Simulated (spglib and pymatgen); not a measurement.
## Dy₅P₁₂Ir₁₉ structure problem

A powder of Dy₅P₁₂Ir₁₉ is hexagonal.

Simulated powder pattern, Cu Kα, λ = 1.54184 Å (kinematic, ideal powder, no thermal factors, no anomalous dispersion; the 18 strongest lines at most, above 1 %, up to 2θ = 90°):

```
2θ (°)  I/Imax (%)
------  ----------
28.24           20
31.26           11
36.36          100
37.31           14
37.66          5.1
44.28          5.9
45.79           19
46.18          8.4
47.45          8.2
50.00           16
50.73          6.6
54.68          6.9
63.38          5.5
67.07          5.7
68.97          6.4
70.12           11
74.95          5.8
78.48           11
```

Problem. Index the lines and give the lattice centring and cell parameters.

Solution. Centring P, a = b = 12.6392 Å, c = 3.9628 Å, α = β = 90.00°, γ = 120.00°. Lines: 28.24° (2 2 -4 0), 31.26° (2 1 -3 1), 36.36° (2 2 -4 1), 37.31° (3 1 -4 1), 37.66° (4 1 -5 0), 44.28° (4 1 -5 1), 45.79° (0002), 46.18° (5 1 -6 0), 47.45° (5 0 -5 1), 50.00° (6 0 -6 0), 50.73° (4 3 -7 0), 54.68° (2 2 -4 2), 63.38° (4 4 -8 1), 67.07° (5 1 -6 2), 68.97° (7 1 -8 1), 70.12° (6 0 -6 2), 74.95° (7 2 -9 1), 78.48° (2 2 -4 3). The structure behind the pattern has space group P-62m (No. 189); the lines alone need not fix it.

Coordinates from mp-1225469 of the Materials Project (computed, not measured). Analysis: spglib and pymatgen, 0.01 Å.
